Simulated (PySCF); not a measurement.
Gas-phase reaction: 2 Si₂H₅ + 3 O → (H₂SiO)₃ + SiH₄

Computed with PySCF and rigid-rotor harmonic-oscillator thermochemistry at 1 bar. † marks an energy on the PBE0/def2-TZVP geometry and frequencies; other levels use their own. MP2 and CCSD(T) freeze the core. 6-31G* has spherical d functions here. Open shells (unrestricted): Si₂H₅ (multiplicity 2), O (multiplicity 3); the rest are closed-shell singlets. Spin-orbit splitting is ignored; it lowers the true energy and changes the entropy of O. Si₂H₅, (H₂SiO)₃: computed as isolated molecules; such fragments, hydroxides, amides, oligomers or adducts are transient or little studied in the gas. MP2 isn't extrapolated to the basis-set limit. CCSD(T) isn't extrapolated to the basis-set limit.

```csv
level,"ΔH°(298 K), kJ"
CCSD(T)/def2-SVP†,-2110
HF/6-31G*,[?]
MP2/def2-SVP†,[?]
PBE0/def2-SVP†,-2172
ωB97M-V/def2-TZVP†,-2368
```

Task: Fill in the missing entries.

Result: 
- HF/6-31G*, ΔH°(298 K), kJ: -1567
- MP2/def2-SVP†, ΔH°(298 K), kJ: -2243
